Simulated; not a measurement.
# Bethe-Salpeter calculation for BaIBr (Pnma)

How strongly are electron and hole bound in BaIBr (Pnma), and what does that do to ε₂?

Calculated with an electronic-structure code; G0W0 and the Bethe-Salpeter equation on r2SCAN, plane waves, PAW.

### Step 1. The structure

Symmetry: Pnma, No. 62, orthorhombic system. The conventional cell has a = 8.814 Å, b = 5.124 Å, c = 10.192 Å, α = 90.00°, β = 90.00°, γ = 90.00°. Ba has 4 Br at 3.31 to 3.34 Å and 5 I at 3.67 to 3.76 Å nearest. Nearest to I lie 5 Ba at 3.67 to 3.76 Å. Nearest to Br lie 4 Ba at 3.31 to 3.34 Å. Farther neighbours and most contacts between anions are not listed.

The cell and positions are those that the Materials Project relaxed with its own functionals (PBE, PBE+U or r2SCAN), kept fixed. Spin-orbit coupling is left out unless a step names it. The default PAW set here is soft_2. Its files were made with PBE.

### Step 2. G0W0 for the gap opening

G0W0 replaces the xc potential by the self-energy, built once from these orbitals. Only a window of levels is corrected, while the sums run over the empty bands that the input names.

This step: G0W0 on r2SCAN, plane waves, PAW.

Contents of input.yaml:

```yaml
crystal:
  lattice:
    - [8.81446039, 0.0, 0.0]
    - [0.0, 5.12429103, 0.0]
    - [0.0, 0.0, 10.19167839]
  atoms:
    - { symbol: Ba, position: [0.72882454, 0.25, 0.37513703] }
    - { symbol: Ba, position: [0.27117546, 0.75, 0.62486297] }
    - { symbol: Ba, position: [0.77117546, 0.75, 0.87513703] }
    - { symbol: Ba, position: [0.22882454, 0.25, 0.12486297] }
    - { symbol: I, position: [0.47161056, 0.25, 0.83177655] }
    - { symbol: I, position: [0.52838944, 0.75, 0.16822345] }
    - { symbol: I, position: [0.02838944, 0.75, 0.33177655] }
    - { symbol: I, position: [0.97161056, 0.25, 0.66822345] }
    - { symbol: Br, position: [0.8564719, 0.25, 0.06668585] }
    - { symbol: Br, position: [0.1435281, 0.75, 0.93331415] }
    - { symbol: Br, position: [0.6435281, 0.75, 0.56668585] }
    - { symbol: Br, position: [0.3564719, 0.25, 0.43331415] }
kpoints:
  mp_grid: { grid: [2, 4, 2] }
hamiltonian:
  xc: r2scan
scf:
  occupations: { method: fixed }
gw:
  n_empty_bands: 1374
  ecut_chi: 120.0
  qp_bands: [v2, c2]
  qp_kpoints: band_edges
  screening: { model: contour_deformation }
```

Launch:

```bash
dft run input.yaml --threads 32 --pin off --max-ram 129024MiB --backend cuda --events-out ev --progress --plain --runs-dir out --devices 1 --max-vram 157GiB
```

Numbers of over 12 decimals in the logs are rounded to 6 here.

Output:

```text
GPUs: using 1 of 1 available (devices: 1).
Engine: dft, aarch64-unknown-linux-gnu
Pseudopotentials: kind: paw
Pseudopotential: Ba, paw, valence charge 10, recommended cutoff 500 eV (meta_gga), Ba.paw
Pseudopotential: I, paw, valence charge 17, recommended cutoff 500 eV (meta_gga), I.paw
Pseudopotential: Br, paw, valence charge 7, recommended cutoff 500 eV (meta_gga), Br.paw
Functional definition: r2SCAN
  parameter k0 = 0.174
  parameter k1 = 0.065
  parameter a1 = 4.9479
  exchange = r2scan_x(k0 = k0, k1 = k1, a1 = a1)
  correlation = r2scan_c
device memory: the entry about to start is reckoned to put 10.8 GiB on a device that reports 182.5 GiB free (of which the cap on the GPU budget leaves the run 157.0 GiB)
GPU FFT provider: cuFFT
GPU libraries: cuBLAS 13.8.1, cuFFT 12.4.0, cuSOLVER 12.3.2
GPU matrix products: emulated (plane waves: as basis.precision tells), large ones in fixed point in workspaces of 1.00 GiB
Crystal: 12 atoms, lattice volume = 460.336 Å³
Basis set: ecut = 500 eV, 11719 PW (Γ), exchange–correlation on 288×160×300 points (64 copies of the dense FFT grid, shifted against one another)
Bands: 82, of which v1, the nominal top of the filled ones, is band 68 counted from 1 (67 counted from 0)
Symmetry: 8 space group operations
Space group: Pnma (ITA 62), of the structure as read, at distance tolerance 7.7e-5 Å
k-points: 12 of 16
Non-local potential: Ba, projectors of the file, l = 0: 3, l = 1: 2, l = 2: 2, l = 3: 2
Non-local potential: I, projectors of the file, l = 0: 2, l = 1: 2, l = 2: 2, l = 3: 2
Non-local potential: Br, projectors of the file, l = 0: 2, l = 1: 2, l = 2: 2
[...]
Σ components = -65169.665023   (vs F -65169.665023, Δ=0.00e0)
--- Band table (eV; the first three rows and the last of 12) ---
[... rows of the band table ...]
--- G₀W₀: contour deformation, 6 samples at zero and on the imaginary axis and 1 off it, 16 q-points, 1374 empty bands' worth ---
  eigenvalues of the whole cell's RPA ε∞ on this k-mesh (on a slab, of 1 + 4πα/V) = 3.3719, 3.3726, 3.3727; static W/v taken at q = 0 is 0.296526
  bands read: the sum over 1442 bands ends inside a degenerate multiplet in 2 slots, whose members it reads at an even weight; the widest, k=10: bands 1441 to 1444 (counted from 1) at 2/4 each
  gw.qp_kpoints: band_edges: 12 of 12 stored k-points solved, in 1 pass; an edge of the gap read off the rows below is read off those points alone
    ik  band        ε_KS         Σx   Σc(E_QP)       V_xc       Z   E_QP_lin       E_QP  E_QP is
     0    67      4.5995   -18.2944     1.7145   -15.4943  0.8045     3.5004     3.5138  root
     0    68      4.7362   -18.0759     1.6460   -15.3440  0.8056     3.6370     3.6503  root
     0    69      8.7285    -5.0762    -3.4543    -8.9750  0.8366     9.1749     9.1731  root
     0    70      9.3709    -5.5688    -3.5947    -9.6491  0.8329     9.8588     9.8565  root
     1    67      4.4807   -18.1844     1.7386   -15.3511  0.8037     3.3722     3.3860  root
     1    68      4.4807   -18.1844     1.7386   -15.3511  0.8037     3.3722     3.3860  root
     1    69      9.2005    -5.4348    -3.5687    -9.4909  0.8326     9.6903     9.6880  root
     1    70      9.2005    -5.4348    -3.5687    -9.4909  0.8326     9.6903     9.6880  root
[...]
11    67      4.3556   -17.7726     1.7329   -14.9308  0.8028     3.2322     3.2467  root
    11    68      4.3556   -17.7726     1.7329   -14.9308  0.8028     3.2322     3.2467  root
    11    69     10.3159    -6.2493    -3.8328   -10.6664  0.8256    10.9039    10.9003  root
    11    70     10.3159    -6.2493    -3.8328   -10.6664  0.8256    10.9039    10.9003  root
[key lines of the parts left out:]
SCF converged after 6 iterations
Free energy (F): -65169.665023 eV
Fermi energy:    4.736177 eV
```

The job ended after 42 s (1 × NVIDIA GB200 with 32 threads of Arm Neoverse V2, shared host; peak memory 11 GiB).

Numbers from this step:

```
bands summed                                 : 1442
RPA ε∞ on this mesh (eigenvalues)            : 3.372, 3.373, 3.373
plane waves in the screening matrix          : 1361
q-points in the mesh                         : 16
G0W0 gap on the mesh                         : 5.523 eV
k of the valence top                         : 0, 0, 0
k of the conduction bottom                   : 0, 0, 0
starting gap on the mesh                     : 3.992 eV
Z at the valence top                         : 0.8056
Z at the conduction bottom                   : 0.8366
least direct G0W0 gap on the computed points : 5.523 eV
```

The gap on the mesh goes from 3.99 eV to 5.52 eV, a correction of +1.53 eV. Between the two edge states, bare exchange in place of the xc potential would open the gap by 6.63 eV, and correlation takes back 5.10 eV.

The least gap on the mesh changes by +1.530 eV; this is taken as a rigid shift (scissors) of the empty bands in the next step.

### Step 3. Excitons and spectrum

Light makes an electron and a hole together. The Bethe-Salpeter equation adds their screened attraction and their exchange, in a window of bands around the gap. The screening is rebuilt for this mesh, statically, with 747 empty bands and 150 eV, which need not match the G0W0 run that gave the shift.

This step: Bethe-Salpeter equation with static RPA screening on r2SCAN, plane waves, PAW.

input.yaml, as its differences from that of step 2:

```diff
@@ -25,6 +25,14 @@
 gw:
-  n_empty_bands: 1374
-  ecut_chi: 120.0
-  qp_bands: [v2, c2]
-  qp_kpoints: band_edges
-  screening: { model: contour_deformation }
+  n_empty_bands: 747
+  ecut_chi: 150
+  qp_bands: [v1, c1]
+  qp_kpoints: []
+  bse:
+    transition_bands: [v24, c8]
+    qp_source: scissors
+    spin: both
+    broadening: 0.15
+    e_max: 12
+    de: 0.1
+    n_excitons: 12
+    scissors: 1.53
```

Output:

```text
GPUs: using 1 of 1 available (devices: 1).
[...]
GPU FFT provider: cuFFT
GPU libraries: cuBLAS 13.8.1, cuFFT 12.4.0, cuSOLVER 12.3.2
[...]
Crystal: 12 atoms, lattice volume = 460.336 Å³
Basis set: ecut = 500 eV, 11719 PW (Γ), exchange–correlation on 288×160×300 points (64 copies of the dense FFT grid, shifted against one another)
Bands: 82, of which v1, the nominal top of the filled ones, is band 68 counted from 1 (67 counted from 0)
[... 1 set-up line left out ...]
[...]
k-points: 12 of 16
[...]
GPU buffer pool allocated for 216000 grid points (all kernels)
[...]
SCF iter   1: F=—  HF=-65169.539360 eV  |F-HF|=—  |Δ(HF+E_count)|=         —  Δρ=3.48e-3  dr2=1.01e-1  dr2_τ=2.06e-2  ethr=1.77e-3  ⟨swp⟩=8.4  Hψ=4063  notcnv=0  defer=134
[...]
SCF iter   6: F=-65169.665023 eV  HF=-65169.665023 eV  |F-HF|=3.48e-8  |Δ(HF+E_count)|=   1.82e-6  Δρ=3.96e-6  dr2=5.81e-8  dr2_τ=1.15e-8  ethr=7.35e-11  ⟨swp⟩=17.5  Hψ=7176  notcnv=0
SCF 1 converged in 6 iterations: F = -65169.665023 eV  dr2 = 5.81e-8
[...]
NSCF: frozen V_eff on 12 k-points
[...]
WARN: eigensolver did not converge (k=1): 2 band(s) unlocked after 6 eigensolves, warm-restarted (20 sweeps on the last) at ethr=1.53e-11 eV (storage-precision floor; scheduled 1.00e-12 eV) (lowest unlocked band 818, counted from 0; max residual 1.52e-2 eV among the unlocked bands, 1.52e-2 eV over every band; other slots of this pass that fall short are told together in one closing line; warning suppressed until the next SCF loop or pass starts)
G₀W₀ screening: q 1/12
[... further progress lines ...]
BSE kernel: spin channel 1/2
BSE solve: spin channel 1/2
BSE kernel: spin channel 2/2
BSE solve: spin channel 2/2
SCF converged after 6 iterations
Free energy (F): -65169.665023 eV
[...]
Internal energy: -65169.665023 eV  (E = F + TS)
E sigma→0 (E₀):  -65169.665023 eV
Fermi energy:    4.736177 eV
[...]
--- Band table (eV; the first three rows and the last of 12) ---
[... rows of the band table ...]
--- G₀W₀: static screening alone, 16 q-points, 747 empty bands' worth ---
[...]
band pass: the eigensolver left bands unlocked in 1 slot; of largest residual, k=1: 1 band unlocked, the lowest band 819 (counted from 1), max residual 1.52e-2 eV over all its bands
[...]
no quasiparticle row is asked (gw.qp_kpoints: []): no self-energy is formed
--- BSE, the full Hamiltonian: transition bands 45..76 (1-based), QP source scissors Δ = 1.5300 eV, η = 0.1500 eV ---
  direct gap over the transition bands E_g = 5.5224 eV
  independent-particle ε₂ (isotropic): the first peak in photon energy that reaches 0.5 of the largest value on the photon grid stands at 7.5000 eV
  singlet: D = 3072 transitions (at most N_k N_v N_c = 16·24·8), matrices of 18.91 MB by symmetry, their asymmetry as assembled 1.17e-17
    solver: dense (3072 poles)
    ε₂ (isotropic): the first peak in photon energy that reaches 0.5 of the largest value on the photon grid stands at 6.4000 eV
    lowest excitons Ω (binding E_g − Ω): Ω1 = 4.9414 eV (0.5810 eV) Ω2 = 5.0680 eV (0.4544 eV) Ω3 = 5.1493 eV (0.3731 eV)
  triplet (exchange-off; dark — its exciton energies are the physical product): D = 3072 transitions (at most N_k N_v N_c = 16·24·8), matrices of 18.91 MB by symmetry, their asymmetry as assembled 1.17e-17
    solver: dense (3072 poles)
[...]
```

It took 17 s on 1 × NVIDIA GB200 with 32 threads; peak memory 9.1 GiB.

Numbers from this step:

```
RPA ε∞ on this mesh (eigenvalues)                              : 3.370, 3.371, 3.371
lowest singlet exciton                                         : 4.941 eV
binding of the lowest state below the direct gap               : 0.5810 eV
first strong exciton (over a fiftieth of the strongest listed) : 5.411 eV
direct gap of the transition levels                            : 5.522 eV
transitions in the window                                      : 3072
lowest triplet exciton                                         : 4.930 eV
triplet binding                                                : 0.5927 eV
```

The binding is 0.93 times the screened Coulomb term of one mesh cell (0.62 eV), so it is not shown settled.

The lowest singlet stands at 4.941 eV, 0.581 eV under the least direct gap on its mesh.

Singlet. Lines of the exciton spectrum (strongest = 100):

```csv
position (eV),label,"weight, relative"
4.941,binding 0.581 eV,0.0
5.068,binding 0.454 eV,0.0
5.149,binding 0.373 eV,0.0
5.239,binding 0.283 eV,0.0
5.411,binding 0.112 eV,24
5.489,binding 0.033 eV,5.4
5.494,binding 0.028 eV,25
5.541,0.019 eV above the gap,0.0
5.583,0.060 eV above the gap,0.0
5.593,0.071 eV above the gap,0.0
5.641,0.119 eV above the gap,0.0
5.648,0.126 eV above the gap,100
```

Labels count from the least direct gap. A state built on deeper or higher bands can be bound though it lies near or above that gap.

Lorentzian half-width 0.15 eV; transition window only. Limits: finite bands, cutoff and mesh; no spin-orbit coupling; exciton not shown settled in the k mesh. Table of ε₂ by photon energy; read off at these points:

```csv
photon energy (eV),BSE xx,BSE yy,BSE zz,"no interaction, no local fields xx","no interaction, no local fields yy","no interaction, no local fields zz"
0.00,0,0,0,0,0,0
0.50,0.00334,0.00343,0.00315,0.00221,0.00224,0.00208
1.00,0.00692,0.00712,0.00654,0.00454,0.00461,0.00428
1.50,0.0111,0.0114,0.0104,0.00713,0.00724,0.00673
2.00,0.0161,0.0166,0.0152,0.0102,0.0103,0.00959
2.50,0.0228,0.0236,0.0216,0.0139,0.0141,0.0131
3.00,0.0323,0.0335,0.0305,0.0187,0.0190,0.0177
3.50,0.0467,0.0487,0.0442,0.0252,0.0257,0.0239
4.00,0.0713,0.0747,0.0675,0.0347,0.0353,0.0329
4.50,0.120,0.127,0.114,0.0494,0.0504,0.0471
5.00,0.262,0.273,0.240,0.0750,0.0765,0.0719
5.50,1.000,1.37,1.06,0.129,0.131,0.124
6.00,3.76,3.12,3.86,0.345,0.301,0.319
6.20,6.01,5.34,4.62,0.493,0.546,0.587
6.40,5.10,6.61,6.62,0.792,1.22,1.00
6.50,5.16,6.46,5.94,1.15,1.47,1.15
6.70,5.99,5.01,4.92,1.98,1.78,1.67
7.00,4.25,3.53,2.55,3.10,2.88,3.54
7.50,2.11,2.02,1.95,6.85,6.37,5.46
7.60,1.80,1.89,1.76,6.92,6.17,4.47
8.00,1.02,1.19,1.28,4.65,3.86,3.38
8.50,0.558,0.587,0.789,2.08,2.33,2.33
9.00,0.220,0.240,0.300,1.16,1.18,1.50
9.50,0.0909,0.0904,0.120,0.447,0.566,0.651
10.00,0.0516,0.0520,0.0551,0.152,0.170,0.211
10.50,0.0358,0.0361,0.0365,0.0759,0.0797,0.0818
11.00,0.0266,0.0268,0.0266,0.0496,0.0514,0.0507
11.50,0.0207,0.0208,0.0204,0.0355,0.0365,0.0355
12.00,0.0165,0.0166,0.0162,0.0268,0.0275,0.0264
```

### Step 4. Results

```
direct gap of the transition levels                            : 5.522 eV
lowest singlet exciton                                         : 4.941 eV (not shown settled in the k mesh)
binding of the lowest state below the direct gap               : 0.581 eV (not shown settled in the k mesh)
first strong exciton (over a fiftieth of the strongest listed) : 5.411 eV (not shown settled in the k mesh)
lowest triplet exciton                                         : 4.930 eV (not shown settled in the k mesh)
BSE settings                                                   : 2×4×2 mesh, bands v24 to c8, scissors 1.53 eV, screening to 150 eV, broadening 0.15 eV
known limits                                                   : not at the basis limit; no spin-orbit coupling
```

The lowest singlet lies at 4.941 eV, 0.581 eV below the direct gap of 5.522 eV; it is dark (under 2 % of the strongest listed), and the first strong state is at 5.411 eV. The lowest triplet lies 12 meV below the lowest singlet, which need not be its partner. Averaged over the axes and within the window, the tallest peak of ε₂ lies at 7.5 eV without the electron-hole interaction and at 6.4 eV with it (not always the same feature), and its height goes from 6.2 to 6.1; the share of the area under ε₂ that lies below the direct gap goes from 2 % (broadening alone) to 6 %. One cell of this mesh carries a screened Coulomb term of about 0.62 eV (Madelung constant of a cube times e² over ε∞ and the supercell's size, a rough estimate for this lattice), and the binding is 0.93 times that, so much of it may be the mesh's own, and it is not shown settled. A rigid shift treats all transitions alike. In the G0W0 table the openings from the upper filled bands to the empty bands at the same k run from +1.53 to +1.69 eV (median +1.63), where the shift is +1.53 eV, so peaks stand off by such differences. Screening is static and electronic alone, with no phonons, and the spectrum holds only transitions inside the band window. The many-body steps are scalar-relativistic: spin-orbit coupling is not in them.

[Paths, hosts, dates, memory and timing lines, banners, echoed tables and standing remarks are left out of the program output.]

[Logs are printed without paths, hosts, clocks, repeated set-up lines and the standing remarks that a program may print on its own settings, such as how far it seeks lower states.]

[Runs of the session that timed out or met a known fault of the program may be left out.]

[Cells called generated may have been cut or substituted from an entry of the Crystallography Open Database or the Materials Project.]

[Hosts, paths, dates, database ids (printed as entryN), source tags and the programs' standing remarks are cut or masked in the printed files.]
